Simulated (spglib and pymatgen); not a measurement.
Space group I4/mmm (No. 139); a = 3.092 Å, b = 3.092 Å, c = 6.988 Å, α = 90.00°, β = 90.00°, γ = 90.00°

| atom | site | symmetry | x | y | z |
|---|---|---|---|---|---|
| Be | 4d | -4m2 | 0.0000 | 0.5000 | 0.2500 |
| Be | 2b | 4/mmm | 0.0000 | 0.0000 | 0.5000 |
| Co | 2a | 4/mmm | 0.0000 | 0.0000 | 0.0000 |

Q: List the spots of the zero-order Laue zone for the beam along [101].

A: one of each Friedel pair, out to 0.96 1/Å (kinematic intensities, thin crystal, no double diffraction; above 0.5 % of the strongest):

```json
[
 {"hkl": "1 0 -1", "g (1/Å)": "0.354", "d (Å)": "2.828", "I (%)": "42"},
 {"hkl": "020", "g (1/Å)": "0.647", "d (Å)": "1.546", "I (%)": "100"},
 {"hkl": "2 0 -2", "g (1/Å)": "0.707", "d (Å)": "1.414", "I (%)": "18"},
 {"hkl": "1 2 -1", "g (1/Å)": "0.737", "d (Å)": "1.357", "I (%)": "16"},
 {"hkl": "1 -2 -1", "g (1/Å)": "0.737", "d (Å)": "1.357", "I (%)": "16"},
 {"hkl": "2 2 -2", "g (1/Å)": "0.958", "d (Å)": "1.043", "I (%)": "9.8"},
 {"hkl": "2 -2 -2", "g (1/Å)": "0.958", "d (Å)": "1.043", "I (%)": "9.8"}
]
```

The structure is the DFT-relaxed one (GGA, GGA+U or r2SCAN) of Materials Project entry mp-1183423. Worked out with spglib and pymatgen to 0.01 Å.
